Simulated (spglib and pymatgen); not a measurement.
Film: Cs2MnF6, Fm-3m (No. 225), a = b = c = 8.9083 Å, α = β = γ = 90.00°.

Substrate: CaF2, Fm-3m (No. 225), a = b = c = 5.5160 Å, α = β = γ = 90.00°; face (110).

Task: Find a small coincidence cell for low-index faces of Cs2MnF6 on CaF2 (110), and its misfit.

Result: Several could match; the one computed here: lattice matching after Zur and McGill, cells up to 250 Å², about 3 % in length and 1 % in angle, strain as put on the film; geometry alone, chemistry at the interface ignored.

```json
[
 {"film face": "(001)", "film meshes": "none", "substrate meshes": "–", "area (Å²)": "–", "side 1 (Å)": "–", "side 2 (Å)": "–", "angle (°)": "–", "strain 1 (%)": "–", "strain 2 (%)": "–"},
 {"film face": "(110)", "film meshes": "3", "substrate meshes": "8", "area (Å²)": "172.1", "side 1 (Å)": "11.03", "side 2 (Å)": "15.60", "angle (°)": "90.0", "strain 1 (%)": "+1.1", "strain 2 (%)": "+1.1"},
 {"film face": "(111)", "film meshes": "5", "substrate meshes": "8", "area (Å²)": "172.1", "side 1 (Å)": "11.03", "side 2 (Å)": "16.55", "angle (°)": "70.5", "strain 1 (%)": "+1.1", "strain 2 (%)": "-0.7"},
 {"film face": "(211)", "film meshes": "none", "substrate meshes": "–", "area (Å²)": "–", "side 1 (Å)": "–", "side 2 (Å)": "–", "angle (°)": "–", "strain 1 (%)": "–", "strain 2 (%)": "–"}
]
```

CaF2: Coordinates from mp-2741 of the Materials Project (computed, not measured).

The structure is the DFT-relaxed one (GGA, GGA+U or r2SCAN) of Materials Project entry mp-557912. (spglib and pymatgen; tolerance 0.01 Å.)
